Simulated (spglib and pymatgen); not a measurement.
**BaNd$_{2}$PtO$_{5}$: one structure**

A powder of BaNd2PtO5 is tetragonal.

Simulated powder pattern, Mo Kα, λ = 0.71073 Å (kinematic, ideal powder, no thermal factors, no anomalous dispersion; the 18 strongest lines at most, above 1 %, up to 2θ = 45°):

```json
[
 {"2θ (°)": "8.44", "I/Imax (%)": "12"},
 {"2θ (°)": "13.36", "I/Imax (%)": "11"},
 {"2θ (°)": "13.60", "I/Imax (%)": "36"},
 {"2θ (°)": "13.75", "I/Imax (%)": "100"},
 {"2θ (°)": "15.00", "I/Imax (%)": "30"},
 {"2θ (°)": "16.92", "I/Imax (%)": "25"},
 {"2θ (°)": "18.25", "I/Imax (%)": "9.7"},
 {"2θ (°)": "19.11", "I/Imax (%)": "24"},
 {"2θ (°)": "20.14", "I/Imax (%)": "15"},
 {"2θ (°)": "21.77", "I/Imax (%)": "25"},
 {"2θ (°)": "23.76", "I/Imax (%)": "24"},
 {"2θ (°)": "24.99", "I/Imax (%)": "15"},
 {"2θ (°)": "25.71", "I/Imax (%)": "9.4"},
 {"2θ (°)": "26.90", "I/Imax (%)": "12"},
 {"2θ (°)": "27.78", "I/Imax (%)": "9.0"},
 {"2θ (°)": "30.26", "I/Imax (%)": "15"},
 {"2θ (°)": "39.06", "I/Imax (%)": "10"},
 {"2θ (°)": "43.91", "I/Imax (%)": "8.5"}
]
```

Index the lines and give the lattice centring and cell parameters.

Centring P, a = b = 6.8315 Å, c = 6.0008 Å, α = β = γ = 90.00°. Lines: 8.44° (110), 13.36° (210), 13.60° (002), 13.75° (201), 15.00° (211), 16.92° (220), 18.25° (221), 19.11° (212), 20.14° (311), 21.77° (222), 23.76° (203), 24.99° (401), 25.71° (411), 26.90° (420), 27.78° (421), 30.26° (422), 39.06° (621), 43.91° (623)+(216). The structure behind the pattern has space group P4/mbm (No. 127); the lines alone need not fix it.

Structure: Materials Project mp-556525, relaxed with DFT. Worked out with spglib and pymatgen to 0.01 Å.
